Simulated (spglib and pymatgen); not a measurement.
```cif
data_H16Mg8
_chemical_formula_sum 'Mg8 H16'
_space_group_name_H-M_alt 'Pbca'
_space_group_IT_number 61
_space_group_name_Hall '-P 2ac 2ab'
_cell_length_a 4.72194
_cell_length_b 9.30579
_cell_length_c 4.87029
_cell_angle_alpha 90.000
_cell_angle_beta 90.000
_cell_angle_gamma 90.000
loop_
_atom_site_label
_atom_site_type_symbol
_atom_site_symmetry_multiplicity
_atom_site_Wyckoff_symbol
_atom_site_fract_x
_atom_site_fract_y
_atom_site_fract_z
_atom_site_occupancy
Mg1 Mg 8 c 0.27482 0.11781 0.02862 1
H1 H 8 c 0.01142 0.47476 0.25778 1
H2 H 8 c 0.16374 0.20384 0.37765 1
```

Task: List the strongest reflections for Cu Kα radiation (λ = 1.54184 Å).

Result: Simulated powder pattern, Cu Kα, λ = 1.54184 Å (kinematic, ideal powder, no thermal factors, no anomalous dispersion; the 30 strongest lines at most, above 1 %, up to 2θ = 90°):

```
2θ (°)  I/Imax (%)          hkl
------  ----------  -----------
19.07          1.1        (020)
26.49          3.3        (021)
28.01          2.3        (111)
32.68          100        (121)
36.91           15        (002)
38.12           15        (200)
38.70           14        (040)
39.37          1.6  (131)+(210)
41.73          2.5        (102)
47.02          1.5        (221)
47.39          1.6        (141)
48.45          1.3        (230)
54.10           11        (202)
54.55           11        (042)
55.45           11        (240)
58.22          2.6        (142)
60.39          2.6        (023)
62.85          1.8        (311)
63.85           11        (123)
65.47           10        (321)
66.27           12        (161)
68.49          8.5        (242)
73.69          2.2        (223)
78.57          1.1        (004)
81.54          1.2        (400)
81.67          1.4        (104)
83.02          1.4        (080)
89.18          3.1        (323)
89.91          3.4        (163)
```

The structure is the DFT-relaxed one (GGA, GGA+U or r2SCAN) of Materials Project entry mp-568441. (spglib and pymatgen; tolerance 0.01 Å.)
